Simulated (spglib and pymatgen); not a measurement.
Given:

```cif
data_Bi8Ni6Pr6
_chemical_formula_sum 'Pr6 Ni6 Bi8'
_space_group_name_H-M_alt 'P 1'
_space_group_IT_number 1
_cell_length_a 8.55659
_cell_length_b 8.55659
_cell_length_c 8.55659
_cell_angle_alpha 109.471
_cell_angle_beta 109.471
_cell_angle_gamma 109.471
loop_
_space_group_symop_operation_xyz
  'x, y, z'
loop_
_atom_site_label
_atom_site_type_symbol
_atom_site_fract_x
_atom_site_fract_y
_atom_site_fract_z
_atom_site_occupancy
Pr1 Pr 0.37500 0.25000 0.62500 1
Pr2 Pr 0.75000 0.87500 0.12500 1
Pr3 Pr 0.12500 0.75000 0.87500 1
Pr4 Pr 0.25000 0.62500 0.37500 1
Pr5 Pr 0.62500 0.37500 0.25000 1
Pr6 Pr 0.87500 0.12500 0.75000 1
Ni1 Ni 0.87500 0.25000 0.12500 1
Ni2 Ni 0.75000 0.37500 0.62500 1
Ni3 Ni 0.62500 0.75000 0.37500 1
Ni4 Ni 0.25000 0.12500 0.87500 1
Ni5 Ni 0.12500 0.87500 0.25000 1
Ni6 Ni 0.37500 0.62500 0.75000 1
Bi1 Bi 0.00000 0.35052 0.50000 1
Bi2 Bi 0.64948 0.64948 0.64948 1
Bi3 Bi 0.35052 0.50000 0.00000 1
Bi4 Bi 0.50000 0.00000 0.85052 1
Bi5 Bi 0.50000 0.00000 0.35052 1
Bi6 Bi 0.85052 0.50000 0.00000 1
Bi7 Bi 0.14948 0.14948 0.14948 1
Bi8 Bi 0.00000 0.85052 0.50000 1
```

Determine the space group and list the independent atoms.

Cubic, point group -43m, Pearson symbol cI40; the primitive cell holds 20 atoms. Sites, in one of the equivalent choices of origin:

Space group I-43d (No. 220); a = 9.8803 Å, b = 9.8803 Å, c = 9.8803 Å, α = 90.00°, β = 90.00°, γ = 90.00°

```json
[
 {"atom": "Pr", "site": "12a", "symmetry": "-4..", "x": "0.0000", "y": "0.2500", "z": "0.3750"},
 {"atom": "Ni", "site": "12b", "symmetry": "-4..", "x": "0.1250", "y": "0.5000", "z": "0.2500"},
 {"atom": "Bi", "site": "16c", "symmetry": ".3.", "x": "0.0747", "y": "0.0747", "z": "0.0747"}
]
```

Structure: Materials Project mp-1209761, relaxed with DFT. By spglib and pymatgen, symprec 0.01 Å.
